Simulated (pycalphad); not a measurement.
All values are pycalphad results on the COST 507 light-alloy database (1999) (1 atm), not direct measurements. The data set is of 1999 and partly superseded.

Molar enthalpy of Mg-50.53Li (wt.%) in equilibrium (SER reference):

```json
[
 {"T (K)": "1150", "H (kJ/mol)": "26.58", "phases": "LIQUID"},
 {"T (K)": "1110", "H (kJ/mol)": "25.38", "phases": "LIQUID"},
 {"T (K)": "1070", "H (kJ/mol)": "24.18", "phases": "LIQUID"},
 {"T (K)": "1030", "H (kJ/mol)": "22.98", "phases": "LIQUID"},
 {"T (K)": "990", "H (kJ/mol)": "21.78", "phases": "LIQUID"},
 {"T (K)": "950", "H (kJ/mol)": "20.58", "phases": "LIQUID"},
 {"T (K)": "910", "H (kJ/mol)": "19.38", "phases": "LIQUID"},
 {"T (K)": "870", "H (kJ/mol)": "18.18", "phases": "LIQUID"},
 {"T (K)": "830", "H (kJ/mol)": "16.99", "phases": "LIQUID"},
 {"T (K)": "790", "H (kJ/mol)": "15.81", "phases": "LIQUID"},
 {"T (K)": "750", "H (kJ/mol)": "14.63", "phases": "LIQUID"},
 {"T (K)": "710", "H (kJ/mol)": "13.46", "phases": "LIQUID"},
 {"T (K)": "670", "H (kJ/mol)": "12.28", "phases": "LIQUID"},
 {"T (K)": "650", "H (kJ/mol)": "11.70", "phases": "LIQUID"},
 {"T (K)": "630", "H (kJ/mol)": "11.11", "phases": "LIQUID"},
 {"T (K)": "590", "H (kJ/mol)": "9.00", "phases": "LIQUID + BCC_A2"},
 {"T (K)": "550", "H (kJ/mol)": "5.91", "phases": "BCC_A2 + LIQUID"},
 {"T (K)": "530", "H (kJ/mol)": "4.43", "phases": "BCC_A2"},
 {"T (K)": "510", "H (kJ/mol)": "3.84", "phases": "BCC_A2"},
 {"T (K)": "470", "H (kJ/mol)": "2.66", "phases": "BCC_A2"},
 {"T (K)": "430", "H (kJ/mol)": "1.51", "phases": "BCC_A2"},
 {"T (K)": "390", "H (kJ/mol)": "0.40", "phases": "BCC_A2"},
 {"T (K)": "350", "H (kJ/mol)": "-0.66", "phases": "BCC_A2"}
]
```

Cooling from 630 K to 530 K, across the freezing range, releases 6.7 kJ/mol, or 622 J/g. The slope is 29 J/(mol K) in the liquid and 29 J/(mol K) just below the solidus, where it includes any heat of precipitation. Liquidus 612 K, solidus 535 K. Changes were sought between steps of 20 K, so a narrower field can be missed.

BCC_A2 is bcc.
